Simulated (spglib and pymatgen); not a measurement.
**Sr$_{2}$CrO$_{4}$: one structure**

This cell was written in a non-standard basis with a shifted origin.

```cif
data_CrO4Sr2
_chemical_formula_sum 'Cr1 O4 Sr2'
_space_group_name_H-M_alt 'P 1'
_space_group_IT_number 1
_cell_length_a 12.63238
_cell_length_b 8.68734
_cell_length_c 6.85634
_cell_angle_alpha 115.523
_cell_angle_beta 157.105
_cell_angle_gamma 43.360
loop_
_space_group_symop_operation_xyz
  'x, y, z'
loop_
_atom_site_label
_atom_site_type_symbol
_atom_site_fract_x
_atom_site_fract_y
_atom_site_fract_z
_atom_site_occupancy
Cr1 Cr 0.59829 0.22281 0.24698 1
O1 O 0.09829 0.72281 0.74698 1
O2 O 0.75461 0.22281 0.24698 1
O3 O 0.59829 0.72281 0.74698 1
O4 O 0.44197 0.22281 0.24698 1
Sr1 Sr 0.95201 0.22281 0.24698 1
Sr2 Sr 0.24457 0.22281 0.24698 1
```

Task: What is the symmetry of this crystal? Give space group, standard cell and sites.

Result: Tetragonal, point group 4/mmm, Pearson symbol tI14; the primitive cell holds 7 atoms. Sites, in one of the equivalent choices of origin:

Space group I4/mmm (No. 139); a = 3.772 Å, b = 3.772 Å, c = 12.632 Å, α = 90.00°, β = 90.00°, γ = 90.00°

```tsv
atom	site	symmetry	x	y	z
Sr	4e	4mm	0.0000	0.0000	0.3537
Cr	2a	4/mmm	0.0000	0.0000	0.0000
O	4e	4mm	0.0000	0.0000	0.1563
O	4c	mmm.	0.0000	0.5000	0.0000
```

The structure is the DFT-relaxed one (GGA, GGA+U or r2SCAN) of Materials Project entry mp-18854. Worked out with spglib and pymatgen to 0.01 Å.
